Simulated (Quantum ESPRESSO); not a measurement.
# Collinear magnetic orders of CrPSe3 with Quantum ESPRESSO, part 2 of 2

Aim: find out which collinear order of CrPSe3 costs least.

Quantum ESPRESSO 7.5; LDA with U = 3.5 eV on Cr d (ortho-atomic projectors); plane waves with GBRV 1.5 LDA potentials, no spin-orbit coupling.

So far, absolute magnetization (μB): step 2 (run 1 (ferro ++)) 8.12.

## Step 3: Start 2: antiferro +−

Contents of pw.in:

```
&CONTROL
  calculation = 'scf'
  prefix = 'pwscf'
  outdir = './tmp'
  pseudo_dir = './pseudo'
  disk_io = 'nowf'
/
&SYSTEM
  ibrav = 0
  celldm(1) = 8
  nat = 10
  ntyp = 4
  ecutwfc = 40
  ecutrho = 280
  nbnd = 50
  occupations = 'smearing'
  smearing = 'fd'
  degauss = 0.00367493
  nspin = 2
  starting_magnetization(1) = 0.2143
  starting_magnetization(2) = -0.2143
  starting_magnetization(3) = 0
  starting_magnetization(4) = 0
/
&ELECTRONS
  conv_thr = 2d-08
  electron_maxstep = 150
  mixing_beta = 0.3
/
ATOMIC_SPECIES
Cr1    51.9961 cr_lda_v1.5.uspp.F.UPF
Cr2    51.9961 cr_lda_v1.5.uspp.F.UPF
P      30.9738 p_lda_v1.5.uspp.F.UPF
Se     78.9710 se_lda_v1.uspp.F.UPF
CELL_PARAMETERS alat
   0.7505564616478   -1.2978152419453    0.0000000000000
   0.7505564616478    1.2978152419453    0.0000000000000
  -0.4981388929243    0.0000000000000    1.5796194692013
ATOMIC_POSITIONS crystal
Cr1     0.3327040000    0.6672960000    0.0000000000
Cr2     0.6672960000    0.3327040000    0.0000000000
P       0.0566710000    0.0566710000    0.1683000000
P       0.9433290000    0.9433290000    0.8317000000
Se      0.7116320000    0.7116320000    0.2294150000
Se      0.2883680000    0.2883680000    0.7705850000
Se      0.4403330000    0.0762050000    0.2287720000
Se      0.0762050000    0.4403330000    0.2287720000
Se      0.5596670000    0.9237950000    0.7712280000
Se      0.9237950000    0.5596670000    0.7712280000
K_POINTS automatic
4 4 4 0 0 0
HUBBARD {ortho-atomic}
U Cr1-3d 3.5000
U Cr2-3d 3.5000
```

The run is started by

```console
$ OMP_NUM_THREADS=1 mpirun -n 4 pw.x -nk 4 -in pw.in > pw.out
```

The program printed:

```text
[banner, memory and clock lines left out]
Program PWSCF v.7.5 starts

     Message from routine setup:
     using ibrav=0 with symmetry is DISCOURAGED, use correct ibrav instead

     bravais-lattice index     =            0
     lattice parameter (alat)  =       8.0000  a.u.
     unit-cell volume          =    1575.6098 (a.u.)^3
     number of atoms/cell      =           10
     number of atomic types    =            4
     number of electrons       =        74.00
     number of Kohn-Sham states=           50
     kinetic-energy cutoff     =      40.0000  Ry
     charge density cutoff     =     280.0000  Ry
     scf convergence threshold =      2.0E-08
     mixing beta               =       0.3000
     number of iterations used =            8  plain     mixing
     Exchange-correlation= SLA  PZ   NOGX NOGC
                           (   1   1   0   0   0   0   0)
     Hubbard projectors: ortho-atomic
     Hubbard parameters of DFT+U (Dudarev formulation) in eV:
     U(Cr1-3d) =  3.5000
     U(Cr2-3d) =  3.5000

     Internal variables: lda_plus_u =T, lda_plus_u_kind = 0

     Internal variables: orbital_resolved =F, hub_pot_fix =F, apply_U = F

     celldm(1)=   8.000000  celldm(2)=   0.000000  celldm(3)=   0.000000
     celldm(4)=   0.000000  celldm(5)=   0.000000  celldm(6)=   0.000000

     crystal axes: (cart. coord. in units of alat)
               a(1) = (   0.750556  -1.297815   0.000000 )
               a(2) = (   0.750556   1.297815   0.000000 )
               a(3) = (  -0.498139   0.000000   1.579619 )

     reciprocal axes: (cart. coord. in units 2 pi/alat)
               b(1) = (  0.666172 -0.385263  0.210080 )
               b(2) = (  0.666172  0.385263  0.210080 )
               b(3) = ( -0.000000  0.000000  0.633064 )

     PseudoPot. # 1 for Cr read from file:
     cr_lda_v1.5.uspp.F.UPF
     Pseudo is Ultrasoft + core correction, Zval = 14.0

     PseudoPot. # 2 for Cr read from file:
     cr_lda_v1.5.uspp.F.UPF
     Pseudo is Ultrasoft + core correction, Zval = 14.0

     PseudoPot. # 3 for P  read from file:
     p_lda_v1.5.uspp.F.UPF
     Pseudo is Ultrasoft + core correction, Zval =  5.0

     PseudoPot. # 4 for Se read from file:
     se_lda_v1.uspp.F.UPF
     Pseudo is Ultrasoft + core correction, Zval =  6.0

     atomic species   valence    mass     pseudopotential
     Cr1              14.00    51.99610     Cr( 1.00)
     Cr2              14.00    51.99610     Cr( 1.00)
     P                 5.00    30.97380     P ( 1.00)
     Se                6.00    78.97100     Se( 1.00)

     Starting magnetic structure
     atomic species   magnetization
     Cr1             0.214
     Cr2            -0.214
     P               0.000
     Se              0.000

      2 Sym. Ops. (no inversion) found

   Cartesian axes

     site n.     atom                  positions (alat units)
         1        Cr1    tau(   1) = (   0.7505565   0.4342386   0.0000000  )
         2        Cr2    tau(   2) = (   0.7505565  -0.4342386   0.0000000  )
         3        P      tau(   3) = (   0.0012328  -0.0000000   0.2658500  )
         4        P      tau(   4) = (   1.0017412  -0.0000000   1.3137695  )
         5        Se     tau(   5) = (   0.9539595  -0.0000000   0.3623884  )
         6        Se     tau(   6) = (   0.0490146  -0.0000000   1.2172311  )
         7        Se     tau(   7) = (   0.2737307  -0.4725709   0.3613727  )
         8        Se     tau(   8) = (   0.2737307   0.4725709   0.3613727  )
         9        Se     tau(   9) = (   0.7292433   0.4725709   1.2182468  )
        10        Se     tau(  10) = (   0.7292433  -0.4725709   1.2182468  )

     number of k points=    24  Fermi-Dirac smearing, width (Ry)=  0.0037
                       cart. coord. in units 2pi/alat
        k(    1) = (   0.0000000   0.0000000   0.0000000), wk =   0.0156250
        k(    2) = (   0.0000000   0.0000000   0.1582660), wk =   0.0312500
        k(    3) = (   0.0000000   0.0000000  -0.3165319), wk =   0.0156250
        k(    4) = (   0.1665431   0.0963157   0.0525200), wk =   0.0625000
        k(    5) = (   0.1665431   0.0963157   0.2107860), wk =   0.0625000
        [... 19 further k-points ...]

     Dense  grid:   124581 G-vectors     FFT dimensions: (  64,  64,  72)

     Smooth grid:    53813 G-vectors     FFT dimensions: (  50,  50,  54)

     Check: negative core charge=   -0.000001
     Generating pointlists ...
     new r_m :   0.2470 (alat units)  1.9756 (a.u.) for type    1
     new r_m :   0.2470 (alat units)  1.9756 (a.u.) for type    2
     new r_m :   0.2193 (alat units)  1.7546 (a.u.) for type    3
     new r_m :   0.2284 (alat units)  1.8276 (a.u.) for type    4

     Initial potential from superposition of free atoms

     starting charge      71.9993, renormalised to      74.0000

     negative rho (up, down):  1.501E-04 1.501E-04

     STARTING HUBBARD OCCUPATIONS:

     =================== HUBBARD OCCUPATIONS ===================
     ------------------------ ATOM    1 ------------------------
     Tr[ns(  1)] (up, down, total) =   3.40000  0.00000  3.40000
     Atomic magnetic moment for atom   1 =   3.40000
     [... lines left out ...]
     ------------------------ ATOM    2 ------------------------
     Tr[ns(  2)] (up, down, total) =   0.00000  3.40000  3.40000
     Atomic magnetic moment for atom   2 =  -3.40000
     [... lines left out ...]
     Number of occupied Hubbard levels =    6.8000

     Atomic wfc used for Hubbard projectors are orthogonalized

     Starting wfcs are   52 randomized atomic wfcs

     Self-consistent Calculation

     iteration #  1     ecut=    40.00 Ry     beta= 0.30
     Davidson diagonalization with overlap
     ethr =  1.00E-02,  avg # of iterations =  2.8

     =================== HUBBARD OCCUPATIONS ===================
     ------------------------ ATOM    1 ------------------------
     Tr[ns(  1)] (up, down, total) =   4.43632  0.69043  5.12675
     Atomic magnetic moment for atom   1 =   3.74590
     [... lines left out ...]
     ------------------------ ATOM    2 ------------------------
     Tr[ns(  2)] (up, down, total) =   0.69041  4.43611  5.12652
     Atomic magnetic moment for atom   2 =  -3.74570
     [... lines left out ...]
     Number of occupied Hubbard levels =   10.2533

     negative rho (up, down):  8.271E-04 8.276E-04

     total energy              =    -640.57891473 Ry
     estimated scf accuracy    <       1.68863541 Ry

     total magnetization       =     0.00 Bohr mag/cell
     absolute magnetization    =     7.96 Bohr mag/cell

     iteration #  2     ecut=    40.00 Ry     beta= 0.30
     Davidson diagonalization with overlap
     ethr =  2.28E-03,  avg # of iterations =  2.2

     negative rho (up, down):  1.252E-03 1.252E-03

     total energy              =    -640.77153723 Ry
     estimated scf accuracy    <       2.18943880 Ry

     total magnetization       =    -0.00 Bohr mag/cell
     absolute magnetization    =     6.28 Bohr mag/cell

     [... further iterations left out ...]

     iteration # 14     ecut=    40.00 Ry     beta= 0.30
     Davidson diagonalization with overlap
     ethr =  2.04E-10,  avg # of iterations =  5.6

     negative rho (up, down):  3.693E-03 3.693E-03

     total energy              =    -641.02715245 Ry
     estimated scf accuracy    <       0.00000004 Ry

     total magnetization       =    -0.00 Bohr mag/cell
     absolute magnetization    =     7.82 Bohr mag/cell

     iteration # 15     ecut=    40.00 Ry     beta= 0.30
     Davidson diagonalization with overlap
     ethr =  5.78E-11,  avg # of iterations =  2.1

     negative rho (up, down):  3.694E-03 3.694E-03

     Magnetic moment per site  (integrated on atomic sphere of radius R)
     atom   1 (R=0.247)  charge= 12.1773  magn=  3.1915
     atom   2 (R=0.247)  charge= 12.1773  magn= -3.1915
     atom   3 (R=0.219)  charge=  2.4955  magn= -0.0000
     atom   4 (R=0.219)  charge=  2.4955  magn= -0.0000
     atom   5 (R=0.228)  charge=  3.2876  magn= -0.0000
     atom   6 (R=0.228)  charge=  3.2876  magn= -0.0000
     atom   7 (R=0.228)  charge=  3.2901  magn= -0.0015
     atom   8 (R=0.228)  charge=  3.2901  magn=  0.0015
     atom   9 (R=0.228)  charge=  3.2901  magn=  0.0015
     atom  10 (R=0.228)  charge=  3.2901  magn= -0.0015

     End of self-consistent calculation

     =================== HUBBARD OCCUPATIONS ===================
     ------------------------ ATOM    1 ------------------------
     Tr[ns(  1)] (up, down, total) =   4.04780  0.47133  4.51913
     Atomic magnetic moment for atom   1 =   3.57647
     [... lines left out ...]
     ------------------------ ATOM    2 ------------------------
     Tr[ns(  2)] (up, down, total) =   0.47133  4.04780  4.51913
     Atomic magnetic moment for atom   2 =  -3.57647
     [... lines left out ...]
     Number of occupied Hubbard levels =    9.0383

     [... lines left out ...]
     the Fermi energy is     6.5807 ev

!    total energy              =    -641.02715247 Ry
     estimated scf accuracy    <       0.00000002 Ry
     smearing contrib. (-TS)   =      -0.00524668 Ry
     internal energy E=F+TS    =    -641.02190579 Ry

     The total energy is F=E-TS. E is the sum of the following terms:
     one-electron contribution =    -347.31804497 Ry
     hartree contribution      =     200.02522368 Ry
     xc contribution           =    -232.10147691 Ry
     ewald contribution        =    -261.88453718 Ry
     Hubbard energy            =       0.25692959 Ry

     total magnetization       =    -0.00 Bohr mag/cell
     absolute magnetization    =     7.82 Bohr mag/cell

     convergence has been achieved in  15 iterations
```

It took 2 min on 4 MPI ranks of Intel Xeon Platinum 8375C at 2.90GHz (Ice Lake), shared host; peak memory 1.3 GiB.

Spin moment in the atom's sphere by atom:

| atom | spin moment in the atom's sphere (μB) |
| --- | --- |
| Cr1 | 3.19 |
| Cr2 | -3.19 |
| P3 | 0.00 |
| P4 | 0.00 |
| Se5 | 0.00 |
| Se6 | 0.00 |
| Se7 | 0.00 |
| Se8 | 0.00 |
| Se9 | 0.00 |
| Se10 | 0.00 |

Numbers from this step:

```yaml
smearing_term_ts: 0.07138 eV
magnetization: 0 μB
absolute_magnetization: 7.823 μB
final_state: antiferromagnetic
```

## Step 4: Energies of the orders

An order is kept where moments of 0.15 μB or more survive with the typed signs; meshes match where a doubled cell samples the same k points as the first cell.

Orders:

| start | final state | typed order kept | energy over the lowest (meV a seeded atom) | largest site moment (μB) | net moment (μB a cell of the first run) | mesh matched | CPU time (s) |
| --- | --- | --- | --- | --- | --- | --- | --- |
| ferro ++ | ferromagnetic | yes | 0 | 3.206 | 6.301 | yes | 447.9 |
| antiferro +- | antiferromagnetic | yes | 136.7 | 3.191 | 0 | yes | 488.9 |

## Step 5: Occupations of the corrected shells in the lowest state

Occupations of the Hubbard shells:

```csv
block,type,shell,spin,electrons,occupation numbers
1,Cr,3d,up,4.05,0.584 0.588 0.953 0.953 0.972
1,Cr,3d,down,0.4715,0.037 0.046 0.046 0.171 0.172
2,Cr,3d,up,4.05,0.584 0.588 0.953 0.953 0.972
2,Cr,3d,down,0.4715,0.037 0.046 0.046 0.171 0.172
```

## Step 6: Results

```json
{
  "lowest state found": "ferromagnetic (from ferro ++)",
  "largest site moment": "3.21 μB",
  "next state with moments": "antiferromagnetic, 137 meV a seeded atom higher"
}
```

In words: Only these 2 starts were compared; other wavevectors, canted and longer-period orders were not. A computed site moment is spin alone and hangs on the region that is counted: the program's spheres do not touch and miss the tail of the moment. Measured moments hold any orbital part as well, and belong to the order of the sample, which need not be the order of this run. Degenerate orbitals of a corrected shell are partly filled. Whether a state of lower symmetry lies under this one was not tested; under a U it often does.

Computed beside measured:

```
        quantity  measured  in the sphere  projected shell
moment (Cr) (μB)       3.2  3.21 (+0.2 %)   3.58 (+11.8 %)
```

Measured values from arxiv:2210.15094 (2022).

**Verdict.** For the moment, of the levels listed nearest comes in the sphere (+0.2 %) and farthest projected shell (+11.8 %). No cell relaxation is part of this session.

[Logs and program files are shortened in this print: banners, set-up blocks, solver, clock and traceback lines can be left out without a mark of their own.]

[Logs are printed without paths, hosts, clocks, repeated set-up lines and the standing remarks that a program may print on its own settings, such as how far it seeks lower states.]

[Hosts, paths, dates, database ids (printed as entryN), source tags and the programs' standing remarks are cut or masked in the printed files.]

[Where a cell is said to come from a database of computed structures, the database is the Materials Project.]
